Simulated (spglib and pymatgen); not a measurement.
```cif
data_Cs2Rb2
_chemical_formula_sum 'Cs2 Rb2'
_space_group_name_H-M_alt 'Cmmm'
_space_group_IT_number 65
_space_group_name_Hall '-C 2 2'
_cell_length_a 6.07573
_cell_length_b 8.50631
_cell_length_c 8.38994
_cell_angle_alpha 90.000
_cell_angle_beta 90.000
_cell_angle_gamma 90.000
loop_
_atom_site_label
_atom_site_type_symbol
_atom_site_symmetry_multiplicity
_atom_site_Wyckoff_symbol
_atom_site_fract_x
_atom_site_fract_y
_atom_site_fract_z
_atom_site_occupancy
Cs1 Cs 2 a 0.00000 0.00000 0.00000 1
Rb1 Rb 2 c 0.00000 0.50000 0.50000 1
```

**Question.** Describe the stacking of atomic layers parallel to (110) and the surface mesh of an ideal cut.

**Answer.** Surface mesh 5.227 Å × 8.390 Å, angle 90.0°, area 43.85 Å². The stacking repeats (up to a lateral shift) every 4.944 Å. Layers (atoms within 0.1 Å grouped), per mesh:

```tsv
layer	height (Å)	atoms	gap to next (Å)
1	0.00	Rb	2.47
2	2.47	Cs	2.47
```

Structure: Materials Project mp-1225895, relaxed with DFT. By spglib and pymatgen, symprec 0.01 Å.
